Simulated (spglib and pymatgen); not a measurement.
Space group R-3m, hexagonal axes (No. 166); a = 8.9168 Å, b = 8.9168 Å, c = 13.0105 Å, α = 90.00°, β = 90.00°, γ = 120.00°

```
atom  site  symmetry       x       y       z
----  ----  --------  ------  ------  ------
Sm      6c        3m  0.0000  0.0000  0.3362
Zn     18h        .m  0.0072  0.5036  0.1534
Zn      6c        3m  0.0000  0.0000  0.0992
Zn      9d      .2/m  0.5000  0.5000  0.5000
Zn     18f        .2  0.0000  0.2933  0.0000
```

### Question
How many optical modes are there at Γ, of which symmetry, and which show in IR and Raman spectra?

### Answer
Point group -3m, 19 atoms in the primitive cell, 57 modes. Γ = 5A1g + 3A2g + 8Eg + 3A1u + 8A2u + 11Eu. Acoustic: A2u + Eu. IR active: 7A2u + 10Eu. Raman active: 5A1g + 8Eg. Silent: 3A2g + 3A1u. (Labels as in phonopy's character tables, standard setting.)

Structure: Materials Project mp-30712, relaxed with DFT. (spglib and pymatgen; tolerance 0.01 Å.)
